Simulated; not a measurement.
# (NaBr)1(AgBr)2 [001] superlattice, started as rocksalt type: from the cell to its phonons

Aim: the vibrations of (NaBr)1(AgBr)2 [001] superlattice, started as rocksalt type, their spectra, and whether the structure is stable.

Program: an electronic-structure code. Level of theory: DFT PBEsol, scalar-relativistic, plane waves, PAW. Results are calculated unless marked as measured.

Report form: the programs' logs are mostly left out.

The structure was built from a prototype and need not be the compound's stable phase.

## Step 1: Starting point

Symmetry: I4/mmm, No. 139, tetragonal system. The conventional cell has a = 4.127 Å, b = 4.127 Å, c = 17.510 Å, α = 90.00°, β = 90.00°, γ = 90.00°. Ag has 6 Br at 2.92 Å nearest. Br has 4 Na at 2.92 Å and 2 Ag at 2.92 Å nearest. Br has 5 Ag at 2.92 Å and 1 Na at 2.92 Å nearest. Na has 6 Br at 2.92 Å nearest. Farther neighbours and most contacts between anions are not listed.

## Step 2: Relaxation

Harmonic phonons are second derivatives at a point where the forces vanish, and they are wanted at zero stress, so atoms and cell are relaxed first.

The input, input.yaml:

```yaml
crystal:
  lattice:
    - [2.91833, 2.91833, 0.0]
    - [-2.91833, 2.91833, 0.0]
    - [2.91833, 0.0, 8.755]
  atoms:
    - { symbol: Ag, position: [0.333333, 0.666667, 0.333333] }
    - { symbol: Ag, position: [0.666667, 0.333333, 0.666667] }
    - { symbol: Br, position: [0.5, 0.5, 0.0] }
    - { symbol: Br, position: [0.833333, 0.166667, 0.333333] }
    - { symbol: Br, position: [0.166667, 0.833333, 0.666667] }
    - { symbol: Na, position: [0.0, 0.0, 0.0] }
kpoints:
  mp_grid: { grid: [6, 6, 6] }
hamiltonian:
  xc: pbesol
scf:
  occupations: { method: gaussian, width: 0.02 }
output:
  forces: true
  stress: true
  eigenvalues: true
  write_density: true
  write_potential: true
  elf: true
  volumetric_format: npy
relax:
  adjacent_minimum: "off"
  f_tol: 0.005
  max_steps: 80
  cell: { stress_tol: 0.05 }
```

Command:

```bash
$ dft run input.yaml --threads 8 --pin off --max-ram 14336MiB --backend cpu --events-out ev --progress --plain --runs-dir out
```

It took 9.5 s on 8 threads of Arm Neoverse V1, shared host; peak memory 0.7 GiB.

Step by step:

```
step  energy less that of the first step (eV)  largest force component (eV/Å)  pressure (GPa)  volume (Å³)
   1                                   0.0000                          0.2924           -1.91       149.13
   2                                  -0.0687                          0.1097            0.41       140.55
   3                                  -0.0726                          0.0057           -0.07       141.92
   4                                  -0.0727                          0.0031           -0.01       141.69
  5*                                  -0.0716                          0.0031            0.00       141.69
```

Relaxation steps marked * repeat the geometry before them on a plane-wave basis chosen anew for their cell, so energy and pressure can jump there.

The run keeps the 16 symmetry operations that it works with, so distortions that break them were not tested.

```
conventional cell, symmetrised  before   after  change
                         a (Å)   4.127   4.059  -1.6 %
                         b (Å)   4.127   4.059  -1.6 %
                         c (Å)  17.510  17.198  -1.8 %
              volume (Å³/atom)   24.85   23.62  -5.0 %
```

The atoms that moved most (Å, as changes of fractional coordinates times the final cell):

```
atom     dx     dy      dz  length
 Br4  0.000  0.000   0.078   0.078
 Br5  0.000  0.000  -0.078   0.078
 Ag2  0.000  0.000   0.033   0.033
 Ag1  0.000  0.000  -0.033   0.033
```

Numbers from this step:

| Item | Value |
| --- | --- |
| pressure | -0.002048 GPa |
| gap on the k-mesh | 0.9298 eV |
| volume per atom | 23.62 Å³ |
| direct gap on mesh | 2.671 eV |

ELF in the ac plane of the conventional cell at fractional y = 0.000, with atoms of Ag and Br and Na within 0.2 Å of it. It is the smooth field of the valence electrons, not physical close to the nuclei.

Values, 24 rows by 14 columns, each cell a mean:
```
0.47 0.50 0.35 0.07 0.02 0.03 0.04 0.04 0.03 0.02 0.02 0.18 0.44 0.49
0.19 0.16 0.12 0.07 0.04 0.02 0.02 0.02 0.02 0.02 0.05 0.09 0.14 0.18
0.81 0.79 0.72 0.56 0.30 0.12 0.04 0.03 0.06 0.17 0.42 0.64 0.76 0.81
0.28 0.47 0.77 0.81 0.61 0.29 0.09 0.05 0.14 0.41 0.73 0.84 0.67 0.36
0.29 0.49 0.77 0.81 0.60 0.28 0.08 0.05 0.14 0.41 0.72 0.83 0.67 0.37
0.65 0.63 0.56 0.43 0.23 0.09 0.03 0.02 0.05 0.14 0.32 0.49 0.59 0.64
0.27 0.24 0.19 0.13 0.08 0.04 0.03 0.02 0.03 0.05 0.10 0.15 0.21 0.26
0.70 0.61 0.47 0.28 0.14 0.08 0.05 0.05 0.06 0.10 0.19 0.36 0.53 0.66
0.65 0.57 0.43 0.26 0.14 0.08 0.05 0.05 0.06 0.10 0.18 0.34 0.49 0.61
0.24 0.21 0.17 0.13 0.08 0.05 0.03 0.02 0.03 0.06 0.10 0.14 0.19 0.23
0.68 0.68 0.64 0.54 0.37 0.18 0.05 0.03 0.09 0.25 0.45 0.59 0.66 0.68
0.18 0.39 0.76 0.86 0.75 0.47 0.13 0.06 0.25 0.61 0.81 0.86 0.63 0.26
0.35 0.55 0.80 0.83 0.71 0.42 0.11 0.05 0.22 0.55 0.78 0.84 0.71 0.43
0.55 0.53 0.49 0.39 0.25 0.11 0.03 0.02 0.06 0.17 0.32 0.44 0.51 0.55
0.30 0.27 0.20 0.14 0.09 0.05 0.03 0.03 0.04 0.07 0.11 0.16 0.23 0.29
0.73 0.63 0.48 0.29 0.15 0.08 0.05 0.05 0.06 0.10 0.20 0.38 0.55 0.68
0.61 0.54 0.41 0.24 0.13 0.07 0.05 0.04 0.06 0.09 0.17 0.31 0.47 0.58
0.24 0.22 0.18 0.13 0.07 0.04 0.02 0.02 0.03 0.05 0.09 0.15 0.20 0.23
0.75 0.75 0.70 0.57 0.34 0.13 0.04 0.03 0.06 0.20 0.44 0.64 0.73 0.75
0.12 0.33 0.73 0.83 0.63 0.30 0.09 0.05 0.15 0.44 0.75 0.84 0.59 0.20
0.48 0.64 0.82 0.79 0.57 0.25 0.08 0.05 0.13 0.37 0.69 0.82 0.75 0.54
0.70 0.68 0.60 0.43 0.21 0.08 0.03 0.02 0.04 0.12 0.30 0.51 0.64 0.69
0.20 0.15 0.08 0.03 0.02 0.02 0.02 0.02 0.02 0.02 0.02 0.05 0.11 0.17
0.42 0.52 0.44 0.11 0.02 0.03 0.04 0.04 0.04 0.02 0.03 0.25 0.52 0.48
```
Columns run along a (4.1 Å), rows up along c (17.2 Å), edges of the conventional cell, whose origin can differ from the input's. Atoms in or near the plane, at fractional coordinates: Ag at (0.00, 0.66), Ag at (0.00, 0.34), Br at (0.00, 0.50), Br at (0.00, 0.17), Br at (0.00, 0.83), Na at (0.00, 0.00).

Valence density in the ac plane of the conventional cell at fractional y = 0.000, with atoms of Ag and Br and Na within 0.2 Å of it. It is the smooth field of the valence electrons, not physical close to the nuclei.

Ten steps, logarithmic in the rise over the least value, from '_' (0 e/Å³) to '@' (15 e/Å³), each cell a mean:
```
%%##--________________..++##
..________________________..
--::::..____________....::--
--====--..________..::--====
--====--..________..::--====
----::..____________....::--
==--::..______________..--==
@@%%**--..________..::++##@@
@@%%**--..__________::==##%%
--::::..______________..::--
----::..____________..::::--
--====--::________..::====--
--====--..________..::--====
::::::..______________..::::
++==::..______________::--==
@@@@##--..________..::++%%@@
@@%%**--..__________::==##%%
--::....______________..::::
----::....__________..::----
--====--::..______..::====--
======--..________..::--====
::::....______________....::
::..______________________..
@@%%==..______________::**%%
```
Columns run along a (4.1 Å), rows up along c (17.2 Å), edges of the conventional cell, whose origin can differ from the input's. Atoms in or near the plane, at fractional coordinates: Ag at (0.00, 0.66), Ag at (0.00, 0.34), Br at (0.00, 0.50), Br at (0.00, 0.17), Br at (0.00, 0.83), Na at (0.00, 0.00).

Electrostatic potential energy in the ac plane of the conventional cell at fractional y = 0.000, with atoms of Ag and Br and Na within 0.2 Å of it. With pseudopotentials it is smooth inside the atoms' cores, unlike the true potential.

Values in eV, 24 rows by 14 columns, each cell a mean:
```
-37 -23  -3   6   8  10  11  11  10   9   7   3 -10 -31
  6   7   8   9  10  11  11  11  11  11  10   9   8   7
 -2   2   6   9  11  11  11  12  11  11  10   8   5   0
-60 -53 -29   0   8  11  11  11  11  10   6 -10 -40 -58
-60 -52 -28   0   8  11  11  11  11  10   7 -10 -40 -57
 -1   2   7  10  11  12  12  12  12  11  10   9   5   1
 -3   0   5   9  10  11  12  12  12  11  10   7   3  -1
-31 -27 -17  -2   7  10  11  11  11   9   5  -9 -22 -30
-29 -24 -15   0   8  10  11  11  11  10   5  -7 -19 -27
  1   3   6   9  10  11  11  12  11  11  10   8   5   2
 -7  -2   5   9  10  11  11  11  11  11  10   7   2  -5
-63 -57 -33  -1   8  10  11  11  11  10   6 -13 -45 -61
-55 -47 -23   2   9  10  11  11  11  10   7  -7 -34 -52
  2   5   8  10  11  11  11  11  11  11  10   9   7   3
 -5  -2   3   8  10  11  11  12  11  11   9   6   1  -4
-33 -28 -18  -3   7  10  11  11  11   9   4 -10 -23 -31
-27 -22 -13   1   8  10  11  11  11  10   6  -5 -17 -25
  3   5   7  10  11  11  12  12  12  11  10   9   6   4
-13  -7   3   8  11  11  12  12  12  11  10   7  -1 -10
-65 -60 -36  -2   8  11  11  11  11  10   6 -15 -49 -64
-50 -40 -18   3   9  11  11  11  11  10   7  -4 -28 -46
  5   7   8  10  11  11  11  12  11  11  11   9   8   6
  3   5   7   9  10  11  11  11  11  10   9   8   6   4
-52 -35  -8   5   8  10  11  11  10   9   7   1 -18 -45
```
Columns run along a (4.1 Å; values clipped at the 3rd and 97th percentile), rows up along c (17.2 Å), edges of the conventional cell, whose origin can differ from the input's. Atoms in or near the plane, at fractional coordinates: Ag at (0.00, 0.66), Ag at (0.00, 0.34), Br at (0.00, 0.50), Br at (0.00, 0.17), Br at (0.00, 0.83), Na at (0.00, 0.00).

In this step the volume went from 24.85 to 23.62 Å³/atom.

## Step 3: Tight relaxation

Phonons need a cell at rest on their own settings, so the relaxation is repeated with tight tolerances on forces and stress on the k mesh and occupations of the first response run.

The input, input.yaml:

```yaml
crystal:
  lattice:
    - [2.8703162641, 2.8703162641, 0.0]
    - [-2.8703162641, 2.8703162641, 0.0]
    - [2.8703162641, 0.0, 8.5991934818]
  atoms:
    - { symbol: Ag, position: [0.3352477119, 0.6647522881, 0.3295045762] }
    - { symbol: Ag, position: [0.6647522881, 0.3352477119, 0.6704954238] }
    - { symbol: Br, position: [0.5, 0.5, 0.0] }
    - { symbol: Br, position: [0.8288266392, 0.1711733608, 0.3423467215] }
    - { symbol: Br, position: [0.1711733608, 0.8288266392, 0.6576532785] }
    - { symbol: Na, position: [0.0, 0.0, 0.0] }
kpoints:
  mp_grid: { grid: [8, 8, 8] }
hamiltonian:
  xc: pbesol
scf:
  occupations: { method: fixed }
output:
  forces: true
  stress: true
  eigenvalues: true
  write_density: true
  write_potential: true
  elf: true
  volumetric_format: npy
relax:
  adjacent_minimum: "off"
  f_tol: 0.001
  max_steps: 60
  cell: { stress_tol: 0.01 }
```

Elapsed: 13 s, on 8 threads; peak memory 0.75 GiB.

Little changed from the start: no atom moved by 0.005 Å and no cell edge by 0.1 %.

This step gave:

| Item | Value |
| --- | --- |
| pressure | -0.001496 GPa |
| gap on the k-mesh | 0.9342 eV |
| volume per atom | 23.61 Å³ |
| direct gap on mesh | 2.670 eV |

ELF in the ac plane of the conventional cell at fractional y = 0.000, with atoms of Ag and Br and Na within 0.2 Å of it. It is the smooth field of the valence electrons, not physical close to the nuclei.

Values, 24 rows by 14 columns, each cell a mean:
```
0.47 0.50 0.35 0.07 0.02 0.03 0.04 0.04 0.03 0.02 0.02 0.18 0.44 0.49
0.19 0.16 0.12 0.07 0.04 0.02 0.02 0.02 0.02 0.02 0.05 0.09 0.14 0.18
0.81 0.79 0.72 0.56 0.30 0.12 0.04 0.03 0.06 0.17 0.42 0.64 0.76 0.81
0.28 0.47 0.77 0.81 0.61 0.29 0.09 0.05 0.14 0.41 0.73 0.84 0.67 0.36
0.29 0.49 0.77 0.81 0.60 0.28 0.08 0.05 0.14 0.41 0.72 0.83 0.67 0.37
0.65 0.63 0.56 0.43 0.23 0.09 0.03 0.02 0.05 0.14 0.32 0.49 0.59 0.64
0.27 0.24 0.19 0.13 0.08 0.04 0.03 0.02 0.03 0.05 0.10 0.15 0.21 0.26
0.70 0.61 0.47 0.28 0.14 0.08 0.05 0.05 0.06 0.10 0.19 0.36 0.53 0.66
0.65 0.57 0.43 0.26 0.14 0.08 0.05 0.05 0.06 0.10 0.18 0.34 0.49 0.61
0.24 0.21 0.17 0.13 0.08 0.05 0.03 0.02 0.03 0.06 0.10 0.15 0.19 0.23
0.68 0.68 0.64 0.54 0.37 0.18 0.05 0.03 0.09 0.25 0.45 0.59 0.66 0.68
0.17 0.39 0.76 0.86 0.75 0.47 0.13 0.06 0.25 0.60 0.81 0.86 0.63 0.26
0.35 0.55 0.80 0.83 0.71 0.42 0.11 0.05 0.22 0.55 0.78 0.84 0.71 0.43
0.55 0.53 0.49 0.39 0.25 0.11 0.03 0.02 0.06 0.17 0.32 0.44 0.51 0.55
0.30 0.27 0.20 0.14 0.09 0.05 0.03 0.03 0.04 0.07 0.11 0.16 0.23 0.29
0.73 0.63 0.48 0.29 0.15 0.08 0.05 0.05 0.06 0.10 0.20 0.38 0.55 0.68
0.61 0.54 0.41 0.24 0.13 0.07 0.05 0.04 0.06 0.09 0.17 0.31 0.47 0.58
0.24 0.22 0.18 0.13 0.07 0.04 0.02 0.02 0.03 0.05 0.09 0.15 0.20 0.23
0.75 0.75 0.70 0.57 0.34 0.13 0.04 0.03 0.06 0.20 0.44 0.64 0.73 0.75
0.12 0.33 0.73 0.83 0.63 0.30 0.09 0.05 0.15 0.44 0.75 0.84 0.59 0.20
0.48 0.64 0.82 0.79 0.57 0.25 0.08 0.05 0.13 0.37 0.69 0.82 0.75 0.54
0.70 0.68 0.60 0.43 0.21 0.08 0.03 0.02 0.04 0.12 0.30 0.51 0.64 0.69
0.20 0.15 0.08 0.03 0.02 0.02 0.02 0.02 0.02 0.02 0.02 0.05 0.11 0.17
0.42 0.52 0.44 0.11 0.02 0.03 0.04 0.04 0.04 0.02 0.03 0.25 0.52 0.48
```
Columns run along a (4.1 Å), rows up along c (17.2 Å), edges of the conventional cell, whose origin can differ from the input's. Atoms in or near the plane, at fractional coordinates: Ag at (0.00, 0.66), Ag at (0.00, 0.34), Br at (0.00, 0.50), Br at (0.00, 0.17), Br at (0.00, 0.83), Na at (0.00, 0.00).

Electrostatic potential energy in the ac plane of the conventional cell at fractional y = 0.000, with atoms of Ag and Br and Na within 0.2 Å of it. With pseudopotentials it is smooth inside the atoms' cores, unlike the true potential.

Ten even steps from '_' (-65 eV) to '@' (12 eV), each cell a mean:
```
--++%%@@@@@@@@@@@@@@@@%%##==
@@@@@@@@@@@@@@@@@@@@@@@@@@@@
%%%%@@@@@@@@@@@@@@@@@@@@@@%%
__..==%%@@@@@@@@@@@@@@##--__
__..==%%@@@@@@@@@@@@@@##--..
%%%%@@@@@@@@@@@@@@@@@@@@@@%%
%%%%@@@@@@@@@@@@@@@@@@@@%%%%
====**%%@@@@@@@@@@@@@@##++==
==++**%%@@@@@@@@@@@@@@##++==
%%%%@@@@@@@@@@@@@@@@@@@@@@%%
##%%@@@@@@@@@@@@@@@@@@@@%%##
__..==%%@@@@@@@@@@@@@@**::__
..::++%%@@@@@@@@@@@@@@##==..
%%@@@@@@@@@@@@@@@@@@@@@@@@%%
##%%%%@@@@@@@@@@@@@@@@@@%%##
====**%%@@@@@@@@@@@@@@##++==
==++**%%@@@@@@@@@@@@@@##**++
%%@@@@@@@@@@@@@@@@@@@@@@@@%%
**##%%@@@@@@@@@@@@@@@@@@%%##
____--%%@@@@@@@@@@@@@@**::__
..--**%%@@@@@@@@@@@@@@##==::
@@@@@@@@@@@@@@@@@@@@@@@@@@@@
%%@@@@@@@@@@@@@@@@@@@@@@@@%%
..--##@@@@@@@@@@@@@@@@%%**::
```
Columns run along a (4.1 Å; values clipped at the 3rd and 97th percentile), rows up along c (17.2 Å), edges of the conventional cell, whose origin can differ from the input's. Atoms in or near the plane, at fractional coordinates: Ag at (0.00, 0.66), Ag at (0.00, 0.34), Br at (0.00, 0.50), Br at (0.00, 0.17), Br at (0.00, 0.83), Na at (0.00, 0.00).

Valence density in the ac plane of the conventional cell at fractional y = 0.000, with atoms of Ag and Br and Na within 0.2 Å of it. It is the smooth field of the valence electrons, not physical close to the nuclei.

Ten steps, logarithmic in the rise over the least value, from '_' (0 e/Å³) to '@' (15 e/Å³), each cell a mean:
```
%%##--________________..++##
..________________________..
--::::..____________....::--
--====--..________..::--==--
--====--..________..::--====
----::..____________....::--
==--::..______________..--==
@@%%**--..________..::++##@@
@@%%**--..__________::==##%%
--::::..______________..::--
----::..____________..::::--
--====--::________..::====--
--====--..________..::--====
::::::..______________..::::
++==::..______________::--==
@@@@##--..________..::++%%@@
@@%%**--..__________::==##%%
--::....______________..::::
----::....__________..::----
--====--::..______..::====--
======--..________..::--====
::::....______________....::
::..______________________..
@@%%==..______________::**%%
```
Columns run along a (4.1 Å), rows up along c (17.2 Å), edges of the conventional cell, whose origin can differ from the input's. Atoms in or near the plane, at fractional coordinates: Ag at (0.00, 0.66), Ag at (0.00, 0.34), Br at (0.00, 0.50), Br at (0.00, 0.17), Br at (0.00, 0.83), Na at (0.00, 0.00).

The largest force component left is 0.63 meV/Å and the pressure is -0.001 GPa, within the tolerances set. The cell now holds 23.61 Å³/atom.

(Part 1 of 2 ends here.)

[Logs are printed without paths, hosts, clocks, repeated set-up lines and the standing remarks that a program may print on its own settings, such as how far it seeks lower states.]

[Hosts, paths, dates, database ids (printed as entryN), source tags and the programs' standing remarks are cut or masked in the printed files.]
